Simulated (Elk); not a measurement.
Troubleshooting Elk: a failed run on Sc3Mo (Fm-3m, 4 atoms in the cell). The aim is a self-consistent single point with DFT, PBE, all-electron FP-LAPW, Elk's shipped species files, APW+lo basis with extra local orbitals.

Cell that was meant: a = 5.3165 Å, b = 5.3165 Å, c = 5.3165 Å, α = 60.00°, β = 60.00°, γ = 60.00°.

Part of the input:

```
tasks
  10

xctype
  20
[...]
ngridk
  5 5 5

wplot
  200 100 1   : nwplot, ngrkf, nswplot
  -0.5 0.4   : wplot
```

Output (repeated stretches shortened):

```
│ Elk code version 10.2.4 started │

│ Current task : 10 │

Error(readstate): error opening STATE.OUT
```

Problem. Read the log: what does the program object to, and what is the fix?

Solution. The fault is a non-self-consistent run without a saved density. Such a run reads the density of an earlier self-consistent run. To fix it, run the self-consistent step first. The program stopped before any SCF iteration.

An input that runs soundly differs in these lines (not the only fix; some lines may just follow from the change or write a value another way):
```diff
-  10
+  0
-wplot
-  200 100 1   : nwplot, ngrkf, nswplot
-  -0.5 0.4   : wplot
-
```

With that input, the run converged in 20 iterations: free energy E − TS -172585.9174 eV; pressure from finite strains at a fixed basis (rough; not comparable with other codes) -14.01 GPa; Fermi level (on the code's own zero) 5.13 eV (DFT, PBE, all-electron FP-LAPW, Elk's shipped species files, APW+lo basis with extra local orbitals).

On the sound input: the starting cell was generated: these elements placed on a structure prototype, without a prior relaxation; it need not be a known phase or ordering of this composition. Spin polarisation is off. Values depend on the basis (sphere radii, cutoffs, local orbitals), which need not be converged.
